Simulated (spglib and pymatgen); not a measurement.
Film: K2Pt, Fm-3m (No. 225), a = b = c = 7.5629 Å, α = β = γ = 90.00°.

Substrate: ZnO, P6₃mc (No. 186), a = b = 3.2373 Å, c = 5.2221 Å, α = β = 90.00°, γ = 120.00°; face (001).

### Question
How well do low-index faces of K2Pt match ZnO (001)? Give a small common cell within about 3 % in length and 1 % in angle.

### Answer
Several could match; the one computed here: lattice matching after Zur and McGill, cells up to 250 Å², about 3 % in length and 1 % in angle, strain as put on the film; geometry alone, chemistry at the interface ignored.

```tsv
film face	film meshes	substrate meshes	area (Å²)	side 1 (Å)	side 2 (Å)	angle (°)	strain 1 (%)	strain 2 (%)
(001)	none	–	–	–	–	–	–	–
(110)	none	–	–	–	–	–	–	–
(111)	7	19	172.5	14.11	14.11	60.0	-0.3	-0.3
(211)	none	–	–	–	–	–	–	–
```

ZnO: Structure: Materials Project mp-2133, relaxed with DFT.

The structure is the DFT-relaxed one (GGA, GGA+U or r2SCAN) of Materials Project entry mp-1062676. Worked out with spglib and pymatgen to 0.01 Å.
